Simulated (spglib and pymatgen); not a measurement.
```yaml
crystal:
  lattice:
    - [-3.68236, 3.68236, 3.24999]
    - [3.68236, -3.68236, 3.24999]
    - [3.68236, 3.68236, -3.24999]
  atoms:
    - { symbol: Eu, position: [0.25000, 0.75000, 0.50000] }
    - { symbol: V, position: [0.75000, 0.25000, 0.50000] }
    - { symbol: V, position: [0.50000, 0.50000, 0.00000] }
    - { symbol: Bi, position: [0.00000, 0.00000, 0.00000] }
    - { symbol: O, position: [0.92081, 0.60320, 0.68239] }
    - { symbol: O, position: [0.39680, 0.07919, 0.31761] }
    - { symbol: O, position: [0.92081, 0.23842, 0.31761] }
    - { symbol: O, position: [0.76158, 0.07919, 0.68239] }
    - { symbol: O, position: [0.48873, 0.67134, 0.81739] }
    - { symbol: O, position: [0.32866, 0.14605, 0.81739] }
    - { symbol: O, position: [0.85395, 0.67134, 0.18261] }
    - { symbol: O, position: [0.32866, 0.51127, 0.18261] }
```

Compute the reciprocal basis b1, b2, b3 (a_i·b_j = 2π δ_ij).

rows in 1/Å:
```
0.0000  0.8531  0.9666
0.8531  0.0000  0.9666
0.8531  0.8531  0.0000
```

Zone volume 1.407 Å⁻³.

Reduce the Γ-centred 9×9×9 Monkhorst–Pack mesh by symmetry and time reversal: how many points are left?

75 of 729.

The structure is the DFT-relaxed one (GGA, GGA+U or r2SCAN) of Materials Project entry mp-1225151. Analysis: spglib and pymatgen, 0.01 Å.
